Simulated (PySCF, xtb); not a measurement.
C2H3BO3, SMILES O=C1COB1O.

GFN2-xTB run with xtb at its own geometry gives an orbital gap of 2.62 eV and a dipole moment of 0.94 D.

Geometry optimised at TPSSh-D3(BJ)/def2-SVP. This is a generated structure with no PubChem entry under its InChIKey; it may be hypothetical. Other conformers were not sampled.

Question: What does M06-2X/def2-TZVP in PySCF give? (The exact figures need the calculation; the answer reports its results.)

Answer: gap 7.75 eV (levels -8.74 and -0.99 eV), dipole 0.30 D.
